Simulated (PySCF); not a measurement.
Job for PySCF: R-HF/STO-3G on C4H8 (SMILES C=CCC), a point of a torsion scan.

```python
from pyscf import gto, scf, dft, mp
from pyscf.data.elements import chemcore

mol = gto.M(
    atom='''
    C     1.33338239    1.61500791   -0.73988464
    C     0.71385684    0.48700791   -0.44975759
    C    -0.10114114    0.25600794    0.78269392
    C    -1.54677443   -0.09317878    0.42987072
    H     1.29935678    2.46576146   -0.07850739
    H     1.90501843    1.73902882   -1.64410572
    H     0.76132458   -0.35191348   -1.13284907
    H     0.33571905   -0.57179475    1.34937835
    H    -0.08002415    1.14705693    1.41294763
    H    -2.12761236   -0.26838400    1.33248619
    H    -1.58389244   -0.99067540   -0.18396384
    H    -2.00674998    0.72130761   -0.12535369
    ''',
    basis='sto-3g',
    charge=0, spin=0, verbose=3, max_memory=1800)
mf = scf.RHF(mol)
mf.conv_tol = 1e-8
mf.max_cycle = 100
mf.kernel()
if not mf.converged:
    mf = mf.newton().run(mf.mo_coeff, mf.mo_occ)
```

Problem. What total energy does the run end on?

Solution. -154.2390 hartree.
